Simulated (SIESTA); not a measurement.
**A self-consistent single point of Ba2SrI6 (P2_1/c, 18 atoms in the cell) with SIESTA**

Level of theory: GGA PBEsol, numerical atomic orbitals DZP, PseudoDojo PBEsol standard norm-conserving potentials (rewritten from UPF to PSML) in SIESTA.

The input file:

```
# files in the folder: Ba.psml Sr.psml I.psml (PseudoDojo PBEsol standard)
SystemName  Ba2SrI6
SystemLabel siesta

NumberOfAtoms                18
NumberOfSpecies              3
%block ChemicalSpeciesLabel
  1 56 Ba
  2 38 Sr
  3 53 I
%endblock ChemicalSpeciesLabel
LatticeConstant              7.855670 Ang
%block LatticeVectors
     1.000000000    0.000000000    0.000000000
     0.000000000    1.165001839    0.000000000
    -0.967867668    0.000000000    1.458032988
%endblock LatticeVectors
AtomicCoordinatesFormat      ScaledCartesian
%block AtomicCoordinatesAndAtomicSpecies
     0.550297046    1.035010934    0.359696738  1
    -0.518164714    0.129990905    1.098336250  1
    -0.034230880    0.452510014    0.369319756  1
     0.066363213    0.712491825    1.088713232  1
     0.500000000    0.582500920    0.000000000  2
     0.016066166    0.000000000    0.729016494  2
    -0.109856594    1.118390116    1.116401278  3
     0.141988927    0.046611724    0.341631709  3
    -0.341944907    0.535889196    1.070648203  3
     0.374077239    0.629112643    0.387384784  3
    -0.150071735    0.795498206    0.641082524  3
     0.182204067    0.369503633    0.816950463  3
     0.666137901    0.212997286    0.087933969  3
    -0.634005569    0.952004553    1.370099018  3
     0.845126401    0.787879094    0.097848594  3
    -0.812994068    0.377122745    1.360184394  3
    -0.329060235    0.205378174    0.631167900  3
     0.361192567    0.959623665    0.826865088  3
%endblock AtomicCoordinatesAndAtomicSpecies

XC.functional                GGA
XC.authors                   PBEsol
PAO.BasisSize                DZP
PAO.EnergyShift              0.005 Ry
MeshCutoff                   400 Ry
%block kgrid.MonkhorstPack
    2   0   0  0.0
    0   2   0  0.0
    0   0   1  0.0
%endblock kgrid.MonkhorstPack
OccupationFunction           FD
ElectronicTemperature        10 K

MaxSCFIterations             150
SCF.Mixer.Method             Pulay
SCF.Mixer.Weight             0.2
SCF.Mixer.History            6
SCF.DM.Tolerance             1.0E-04
Diag.ParallelOverK           true
WriteForces                  true
Charge.Mulliken              end
```

Output (repeated stretches shortened):

```
reinit: Reading from file input.fdf

reinit: System Name: Ba2SrI6
reinit: System Label: siesta

coor:   Atomic-coordinates input format  =     Cartesian coordinates
coor:                                          (in units of alat)

siesta: Atomic coordinates (Bohr) and species
siesta:      8.16920  15.36480   5.33972  1        1
siesta:     -7.69219   1.92972  16.30487  1        2
siesta:     -0.50816   6.71754   5.48258  1        3
siesta:      0.98517  10.57699  16.16202  1        4
siesta:      7.42253   8.64726   0.00000  2        5
siesta:      0.23850   0.00000  10.82230  2        6
siesta:     -1.63083  16.60257  16.57305  3        7
siesta:      2.10783   0.69195   5.07154  3        8
siesta:     -5.07619   7.95531  15.89384  3        9
siesta:      5.55320   9.33922   5.75075  3       10
siesta:     -2.22782  11.80922   9.51691  3       11
siesta:      2.70483   5.48531  12.12768  3       12
siesta:      9.88886   3.16196   1.30539  3       13
siesta:     -9.41185  14.13257  20.33921  3       14
siesta:     12.54596  11.69612   1.45257  3       15
siesta:    -12.06895   5.59841  20.19203  3       16
siesta:     -4.88492   3.04885   9.36973  3       17
siesta:      5.36193  14.24568  12.27487  3       18

siesta: System type = bulk

initatomlists: Number of atoms, orbitals, and projectors:     18   210   492

siesta: ******************** Simulation parameters ****************************
redata: Spin configuration                          = none
redata: Time-Reversal Symmetry                      = T
redata: Number of Atomic Species                    =        3
redata: Mesh Cutoff                                 =   400.0000 Ry
redata: Net charge of the system                    =     0.0000 |e|
redata: Min. number of SCF Iter                     =        0
redata: Max. number of SCF Iter                     =      150
redata: SCF convergence failure will abort job
   [... lines left out ...]
diag: Parallel distribution                         =     1 x     1
diag: Used triangular part                          = Lower
diag: Absolute tolerance                            =  0.100E-15
diag: Orthogonalization factor                      =  0.100E-05
diag: Memory factor                                 =  1.0000

superc: Internal auxiliary supercell:     5 x     5 x     3  =      75
superc: Number of atoms, orbitals, and projectors:   1350  15750  36900

                        Single-point calculation

superc: Internal auxiliary supercell:     5 x     5 x     3  =      75
superc: Number of atoms, orbitals, and projectors:   1350  15750  36900

outcell: Unit cell vectors (Ang):
        7.855670    0.000000    0.000000
        0.000000    9.151870    0.000000
       -7.603249    0.000000   11.453826

outcell: Cell vector modules (Ang)   :    7.855670    9.151870   13.747710
outcell: Cell angles (23,13,12) (deg):     90.0000    123.5769     90.0000
outcell: Cell volume (Ang**3)        :    823.4622
new_DM -- step:     1
Initializing Density Matrix...

Attempting to read DM from file... Failed...
DM filled with atomic data:

InitMesh: MESH = 90 x 128 x 150 = 1728000
InitMesh: Mesh cutoff (required, used) =   400.000   446.089 Ry

stepf: Fermi-Dirac step function
        iscf     Eharris(eV)        E_KS(eV)     FreeEng(eV)     dDmax    Ef(eV) dHmax(eV)
   scf:    1    -9151.672376    -9155.333963    -9155.333963  1.731096 -4.705216  2.769699
   scf:    2    -9156.473717    -9155.933628    -9155.933628  0.032463 -5.074033  1.974767
   scf:    3    -9156.656708    -9156.380164    -9156.380164  0.059174 -5.778768  0.423281
   scf:    4    -9156.416480    -9156.403143    -9156.403143  0.012470 -2.933734  0.108265
   scf:    5    -9156.406336    -9156.405009    -9156.405009  0.006914 -2.985819  0.019518
   scf:    6    -9156.405416    -9156.405276    -9156.405276  0.002342 -2.993561  0.003486
   scf:    7    -9156.405300    -9156.405291    -9156.405291  0.000463 -2.993449  0.002314
   scf:    8    -9156.405296    -9156.405294    -9156.405294  0.000417 -2.993158  0.000802
   scf:    9    -9156.405294    -9156.405294    -9156.405294  0.000132 -2.992937  0.000296
   scf:   10    -9156.405294    -9156.405294    -9156.405294  0.000066 -2.992876  0.000106
SCF Convergence by DM+H criterion
max |DM_out - DM_in|         :     0.0000662405
max |H_out - H_in|      (eV) :     0.0001060141
SCF cycle converged after 10 iterations

Using DM_out to compute the final energy and forces

siesta: E_KS(eV) =            -9156.4053

siesta: E_KS - E_eggbox =     -9156.4053

siesta: Atomic forces (eV/Ang):
     1    0.003365    0.023452    0.051959
     2   -0.003365   -0.023452   -0.051959
     3   -0.003365    0.023452   -0.051959
   [... 15 lines left out ...]
   Tot   -0.000000    0.000000   -0.000000
   Max    0.195371
   Res    0.091815    sqrt( Sum f_i^2 / 3N )
   Max    0.195371    constrained

Stress tensor Voigt[x,y,z,yz,xz,xy] (kbar):        0.78       -4.08        1.77       -0.00       -1.52        0.00
(Free)E + p*V (eV/cell)    -9156.1433
Target enthalpy (eV/cell)    -9156.4053

siesta: Program's energy decomposition (eV):
siesta: Ebs     =     -2089.688449
siesta: Eions   =     15008.807122
siesta: Ena     =      4642.338321
siesta: Ekin    =      2237.059629
siesta: Enl     =      1360.429631
siesta: Eso     =         0.000000
siesta: Edftu   =         0.000000
siesta: DEna    =        68.202163
siesta: DUscf   =         2.459902
siesta: DUext   =         0.000000
siesta: Ex      =     -2217.248707
siesta: Ec      =      -240.839110
siesta: Exc     =     -2458.087817
siesta: Eharris =     -9156.405294
siesta: Etot    =     -9156.405294
siesta: FreeEng =     -9156.405294

siesta: Atomic forces (eV/Ang):
siesta:      1    0.003365    0.023452    0.051959
siesta:      2   -0.003365   -0.023452   -0.051959
siesta:      3   -0.003365    0.023452   -0.051959
siesta:      4    0.003365   -0.023452    0.051959
siesta:      5    0.000000   -0.000000   -0.000000
siesta:      6    0.000000   -0.000000   -0.000000
siesta:      7    0.100893    0.019895    0.195371
siesta:      8   -0.100893   -0.019895   -0.195371
siesta:      9   -0.100893    0.019895   -0.195371
siesta:     10    0.100893   -0.019895    0.195371
siesta:     11   -0.141558   -0.101227    0.075838
siesta:     12    0.141558    0.101227   -0.075838
siesta:     13    0.141558   -0.101227   -0.075838
   [... lines left out ...]
siesta: Cell volume =        823.462175 Ang**3
siesta:           0.50979412         -3.15715879  kBar
   [... lines left out ...]
               5px
   5  9.543   1.990   0.623  -0.031   1.998   1.999   1.998   0.313   0.341
              0.310
   6  9.543   1.990   0.623  -0.031   1.998   1.999   1.998   0.313   0.341
              0.310

Species: I
Atom  Qatom  Qorb
               5s      5s      5py     5pz     5px     5py     5pz     5px
               5Pdxy   5Pdyz   5Pdz2   5Pdxz   5Pdx2-y2
   7  7.363   1.792   0.060   1.983   1.900   2.015  -0.150  -0.098  -0.182
              0.007   0.009   0.011   0.008   0.007
   8  7.363   1.792   0.060   1.983   1.900   2.015  -0.150  -0.098  -0.182
   [... 21 lines left out ...]

mulliken: Qtot =      144.000

Mulliken Atomic Populations:
Atom #   charge [q] valence [e]  Species
     1     0.779109    9.220891  Ba
     2     0.779109    9.220891  Ba
     3     0.779109    9.220891  Ba
     4     0.779109    9.220891  Ba
     5     0.457142    9.542858  Sr
     6     0.457142    9.542858  Sr
     7    -0.362733    7.362733  I
     8    -0.362733    7.362733  I
     9    -0.362733    7.362733  I
    10    -0.362733    7.362733  I
    11    -0.331125    7.331125  I
    12    -0.331125    7.331125  I
    13    -0.331125    7.331125  I
    14    -0.331125    7.331125  I
    15    -0.313823    7.313823  I
    16    -0.313823    7.313823  I
    17    -0.313823    7.313823  I
    18    -0.313823    7.313823  I
 Total    -0.000000
```

The run converged in 10 iterations.

The starting cell comes from a database of computed structures (which also holds hypothetical and non-ambient phases and stackings), without a prior relaxation at this level. Values carry the incompleteness of an atom-centred basis.

Cost on one core of a shared machine: roughly 70 s.
